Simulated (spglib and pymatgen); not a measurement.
## Na₅OsO₆ structure problem

An unreduced description of a crystal follows.

```cif
data_Na5O6Os
_chemical_formula_sum 'Na5 O6 Os1'
_space_group_name_H-M_alt 'P 1'
_space_group_IT_number 1
_cell_length_a 5.53046
_cell_length_b 5.61018
_cell_length_c 5.58672
_cell_angle_alpha 59.861
_cell_angle_beta 79.921
_cell_angle_gamma 69.602
loop_
_space_group_symop_operation_xyz
  'x, y, z'
loop_
_atom_site_label
_atom_site_type_symbol
_atom_site_fract_x
_atom_site_fract_y
_atom_site_fract_z
_atom_site_occupancy
Na1 Na 0.16540 0.58647 0.32595 1
Na2 Na 0.66540 0.09569 0.30751 1
Na3 Na 0.16540 0.26333 0.97223 1
Na4 Na 0.16540 0.94019 0.61851 1
Na5 Na 0.66540 0.43097 0.63695 1
O1 O 0.45966 0.56053 0.97223 1
O2 O 0.44716 0.11832 0.68907 1
O3 O 0.87114 0.96613 0.97223 1
O4 O 0.88364 0.40834 0.25539 1
O5 O 0.44716 0.83516 0.25539 1
O6 O 0.88364 0.69150 0.68907 1
Os1 Os 0.66540 0.76333 0.97223 1
```

**Question.** Find the space group, the conventional cell and the occupied Wyckoff positions.

**Answer.** Monoclinic, point group 2/m, Pearson symbol mS24; the primitive cell holds 12 atoms. Sites, in one of the equivalent choices of origin:

Space group C2/m (No. 12); a = 5.610 Å, b = 9.663 Å, c = 5.530 Å, α = γ = 90.00°, β = 110.40°

```tsv
atom	site	symmetry	x	y	z
Na	4g	2	0.0000	0.3324	0.0000
Na	4h	2	0.5000	0.3231	0.5000
Na	2d	2/m	0.0000	0.5000	0.5000
Os	2a	2/m	0.0000	0.0000	0.0000
O	4i	m	0.2028	0.0000	0.7943
O	8j	1	0.2134	0.1416	0.2182
```

Coordinates from mp-20067 of the Materials Project (computed, not measured). By spglib and pymatgen, symprec 0.01 Å.
